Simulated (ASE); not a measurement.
Pair distribution function (C-Si) of SiC (zinc blende; 3C polytype), cell Si32C32, started from the crystal [in the run: it stayed crystalline; mean temperature 296 K (target 300 K); density 3.17 g/cm³], from MD at 296 K. Method: the machine-learned potential CHGNet 0.3.0 run with ASE. Volume per atom 10.51 Å³, mean pressure 0.0 GPa. 

| r (Å) | g(r) |
|---|---|
| 1.14 | 0.00 |
| 1.18 | 0.00 |
| 1.22 | 0.00 |
| 1.26 | 0.00 |
| 1.30 | 0.00 |
| 1.34 | 0.00 |
| 1.38 | 0.00 |
| 1.42 | 0.00 |
| 1.46 | 0.00 |
| 1.50 | 0.00 |
| 1.54 | 0.00 |
| 1.58 | 0.00 |
| 1.62 | 0.00 |
| 1.66 | 0.00 |
| 1.70 | 0.01 |
| 1.74 | 0.12 |
| 1.78 | 1.23 |
| 1.82 | 4.92 |
| 1.86 | 11.3 |
| 1.90 | 13.8 |
| 1.94 | 9.61 |
| 1.98 | 4.23 |
| 2.02 | 1.01 |
| 2.06 | 0.24 |
| 2.10 | 0.02 |
| 2.14 | 0.00 |
| 2.18 | 0.00 |
| 2.22 | 0.00 |
| 2.26 | 0.00 |
| 2.30 | 0.00 |
| 2.34 | 0.00 |
| 2.38 | 0.00 |
| 2.42 | 0.00 |
| 2.46 | 0.00 |
| 2.50 | 0.00 |
| 2.54 | 0.00 |
| 2.58 | 0.00 |
| 2.62 | 0.00 |
| 2.66 | 0.00 |
| 2.70 | 0.00 |
| 2.74 | 0.00 |
| 2.78 | 0.00 |
| 2.82 | 0.00 |
| 2.86 | 0.00 |
| 2.90 | 0.00 |
| 2.94 | 0.00 |
| 2.98 | 0.00 |
| 3.02 | 0.00 |
| 3.06 | 0.00 |
| 3.10 | 0.00 |
| 3.14 | 0.00 |
| 3.18 | 0.00 |
| 3.22 | 0.00 |
| 3.26 | 0.00 |
| 3.30 | 0.00 |
| 3.34 | 0.01 |
| 3.38 | 0.06 |
| 3.42 | 0.26 |
| 3.46 | 0.82 |
| 3.50 | 2.07 |
| 3.54 | 4.01 |
| 3.58 | 6.06 |
| 3.62 | 7.35 |
| 3.66 | 7.08 |
| 3.70 | 5.23 |
| 3.74 | 3.00 |
| 3.78 | 1.41 |
| 3.82 | 0.52 |
| 3.86 | 0.15 |
| 3.90 | 0.04 |
| 3.94 | 0.00 |
| 3.98 | 0.00 |
| 4.02 | 0.00 |
| 4.06 | 0.00 |
| 4.10 | 0.00 |
| 4.14 | 0.00 |
| 4.18 | 0.00 |
| 4.22 | 0.00 |
| 4.26 | 0.00 |
| 4.30 | 0.00 |
| 4.34 | 0.00 |

Read off where the first shell ends and the number of neighbours in it.

g is nil from 2.1 to 3.3 Å, so any cut there serves; 4.0 Si round each C and 4.0 C round each Si in the shell, from n = 4πρ∫r²g(r)dr.
